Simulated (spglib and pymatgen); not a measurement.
Simulated powder pattern, Fe Kα, λ = 1.93735 Å (kinematic, ideal powder, no thermal factors, no anomalous dispersion; the 14 strongest lines at most, above 1 %, up to 2θ = 90°):

```tsv
2θ (°)	I/Imax (%)
25.86	53
36.89	100
41.44	77
45.60	22
49.49	32
53.17	16
60.04	75
63.30	1.7
66.47	78
69.56	32
75.58	2.5
78.52	8.6
81.44	3.1
84.33	3.7
```

Problem. Pick the candidate that matches the pattern.
(A) La(SiPt)2, I4/mmm (No. 139), a = b = 4.3054 Å, c = 10.0029 Å, α = β = γ = 90.00°
(B) Eu(Ge3Pt)4, Im-3 (No. 204), a = b = c = 8.8179 Å, α = β = γ = 90.00°
(C) La(Ge3Pt)4, Im-3 (No. 204), a = b = c = 8.6585 Å, α = β = γ = 90.00°
(D) Ba(Ge3Pt)4, Im-3 (No. 204), a = b = c = 8.7229 Å, α = β = γ = 90.00°

Solution. C, La(Ge3Pt)4, Im-3 (No. 204), a = b = c = 8.6585 Å, α = β = γ = 90.00°

Other candidates: La(SiPt)2, DFT-relaxed, Materials Project mp-4176; Eu(Ge3Pt)4, DFT-relaxed, Materials Project mp-1184807; Ba(Ge3Pt)4, DFT-relaxed, Materials Project mp-642304.

Coordinates from mp-1188305 of the Materials Project (computed, not measured). By spglib and pymatgen, symprec 0.01 Å.
